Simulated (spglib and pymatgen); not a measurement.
Simulated powder pattern, Cu Kα, λ = 1.54184 Å (kinematic, ideal powder, no thermal factors, no anomalous dispersion; the 14 strongest lines at most, above 1 %, up to 2θ = 90°):

```tsv
2θ (°)	I/Imax (%)
18.94	43
28.94	13
29.07	100
30.85	17
35.04	22
40.13	19
42.81	9.3
46.06	14
47.37	30
50.39	12
53.78	18
59.23	27
60.26	12
76.79	13
```

Task: Pick the candidate that matches the pattern.
A. FeBiO3, R3m, hexagonal axes (No. 160), a = b = 5.6624 Å, c = 7.2198 Å, α = β = 90.00°, γ = 120.00°
B. VBiO4, I4₁/amd, origin choice 1 (No. 141), a = b = 7.3015 Å, c = 6.4381 Å, α = β = γ = 90.00°
C. VBiO4, I4₁/a, origin choice 1 (No. 88), a = b = 5.1221 Å, c = 11.5921 Å, α = β = γ = 90.00°
D. VBrO, Pmmn, origin choice 1 (No. 59), a = 3.4282 Å, b = 3.7769 Å, c = 8.7053 Å, α = β = γ = 90.00°

Result: C, VBiO4, I4₁/a, origin choice 1 (No. 88), a = b = 5.1221 Å, c = 11.5921 Å, α = β = γ = 90.00°

Other candidates: FeBiO3, DFT-relaxed, Materials Project mp-22949; VBiO4, DFT-relaxed, Materials Project mp-545850; VBrO, DFT-relaxed, Materials Project mp-27841.

Structure: Materials Project mp-23044, relaxed with DFT. Analysis: spglib and pymatgen, 0.01 Å.
